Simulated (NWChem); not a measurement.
Species: C2H6AlFO; SMILES C[O][Al]([CH3])[F]

```xyz
11

Al    -0.0492     0.4856     0.0001
F     -1.7056     0.6879     0.0000
C      1.1313     2.0138    -0.0001
H      2.1884     1.7093     0.0052
H      0.9513     2.6500     0.8816
H      0.9586     2.6437    -0.8878
O      0.5500    -1.0916     0.0001
C      0.1163    -2.4107    -0.0001
H      0.4959    -2.9454     0.8888
H     -0.9855    -2.5022    -0.0003
H      0.4962    -2.9452    -0.8890
```
Atoms are numbered in this order, from 1.

Results from NWChem. Medium grid unless said otherwise, to which SCAN and Minnesota functionals are sensitive. All runs use the structure optimised with PBE0/def2-SVP. Hybrids' shares of exact exchange are those that their runs print; pure functionals count as 0. The functionals differ in more than this share.

| row | share of exact exchange | orbital gap (eV) |
|---|---|---|
| PBE/def2-SVP | 0.00 | 5.72 |
| KT2/def2-SVP | 0.00 | 5.68 |
| B3LYP/def2-SVP | 0.20 | withheld |
| r2SCAN0/def2-SVP | 0.25 | 8.71 |
| M05-2X/def2-SVP | 0.56 | 10.71 |

Question: Fit a straight line of the last column on the one before it, predict the withheld value, and compare with the run.

Answer: 
1. Means of the 4 shown rows: x = 0.203, y = 7.705. Slope Σ(x − x̄)(y − ȳ)/Σ(x − x̄)² = 1.934/0.2121 = 9.120; intercept 5.858.
2. The shown rows scatter about the line by 0.333 (root mean square); the largest residual is +0.57, at r2SCAN0/def2-SVP.
3. At x = 0.20 (B3LYP/def2-SVP; inside the shown range) the line gives 7.68.
4. The run gives 7.56, -0.12 from the line, 0.4 times the scatter.
